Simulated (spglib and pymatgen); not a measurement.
An unreduced description of a crystal follows.

```
YbFeB4
1.0
    5.89117     0.00000     0.00000
    5.89117    11.40376     0.00000
    5.89117   -11.40376     3.32604
B Fe Yb
16 4 4
Direct
  0.74804   0.68883   0.21764
  0.22053   0.82493   0.21764
  0.50147   0.18101   0.21764
  0.61541   0.40365   0.21764
  0.89277   0.90365   0.21764
  0.44509   0.32493   0.21764
  0.07127   0.56173   0.21764
  0.12075   0.06173   0.21764
  0.95733   0.33909   0.21764
  0.82470   0.05391   0.21764
  0.12765   0.41781   0.21764
  0.45199   0.68101   0.21764
  0.67997   0.83909   0.21764
  0.35221   0.91781   0.21764
  0.38296   0.55391   0.21764
  0.18978   0.18883   0.21764
  0.07660   0.45427   0.71764
  0.24240   0.78847   0.71764
  0.49614   0.28847   0.71764
  0.33034   0.95427   0.71764
  0.76158   0.02233   0.71764
  0.06350   0.22041   0.71764
  0.81116   0.72041   0.71764
  0.50924   0.52233   0.71764
```

### Question
Determine the space group and list the independent atoms.

### Answer
Orthorhombic, point group mmm, Pearson symbol oP24; the primitive cell holds 24 atoms. Sites, in one of the equivalent choices of origin:

Space group Pbam (No. 55); a = 5.8912 Å, b = 11.4038 Å, c = 3.3260 Å, α = β = γ = 90.00°

```csv
atom,site,symmetry,x,y,z
Yb,4g,..m,0.3738,0.1510,0.0000
Fe,4g,..m,0.3731,0.4171,0.0000
B,4h,..m,0.1387,0.4677,0.5000
B,4h,..m,0.0247,0.1904,0.5000
B,4h,..m,0.2209,0.3175,0.5000
B,4h,..m,0.1123,0.0464,0.5000
```

Coordinates from mp-977395 of the Materials Project (computed, not measured). Worked out with spglib and pymatgen to 0.01 Å.
